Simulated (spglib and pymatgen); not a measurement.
## HoAgSe2 in I4₁md

Space group I4₁md (No. 109); a = 5.608 Å, b = 5.608 Å, c = 12.306 Å, α = 90.00°, β = 90.00°, γ = 90.00°

```
atom  site  symmetry       x       y       z
----  ----  --------  ------  ------  ------
Ho      4a      2mm.  0.0000  0.0000  0.5009
Ag      4a      2mm.  0.0000  0.0000  0.0410
Se      4a      2mm.  0.0000  0.0000  0.7301
Se      4a      2mm.  0.0000  0.0000  0.2680
```

### Question
Do the factor-group analysis of the Γ-point phonons.

### Answer
Point group 4mm, 8 atoms in the primitive cell, 24 modes. Γ = 4A1 + 4B1 + 8E. Acoustic: A1 + E. IR active: 3A1 + 7E. Raman active: 3A1 + 4B1 + 7E. Silent: none. (Labels as in phonopy's character tables, standard setting.)

Coordinates from mp-1079429 of the Materials Project (computed, not measured). Analysis: spglib and pymatgen, 0.01 Å.
